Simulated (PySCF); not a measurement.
Gas-phase reaction: 4 C2H5OH + 2 H ⇌ 4 CH3OH + C4H10 (n-butane)

Computed with PySCF and rigid-rotor harmonic-oscillator thermochemistry at 1 bar. The comparison is the NASA 1993 polynomial table, which mixes measured and estimated data. † marks an energy on the PBE0/def2-TZVP geometry and frequencies; other levels use their own. MP2 and CCSD(T) freeze the core. 6-31G* has spherical d functions here. Open shells (unrestricted): H (multiplicity 2); the rest are closed-shell singlets. B3LYP is the form with VWN-RPA correlation. MP2 isn't extrapolated to the basis-set limit. CCSD(T) isn't extrapolated to the basis-set limit.

```
level               ΔH°(298 K), kJ
------------------  --------------
table                       -425.7
B3LYP/6-31G*                -426.5
CCSD(T)/def2-SVP†           -401.1
MP2/def2-SVP†                  ___
PBE0/def2-SVP†                 ___
r2SCAN/def2-TZVP†           -411.0
ωB97M-V/def2-TZVP†             ___
```

What belongs in the gaps?


- MP2/def2-SVP†, ΔH°(298 K), kJ: -376.6
- PBE0/def2-SVP†, ΔH°(298 K), kJ: -390.0
- ωB97M-V/def2-TZVP†, ΔH°(298 K), kJ: -419.5
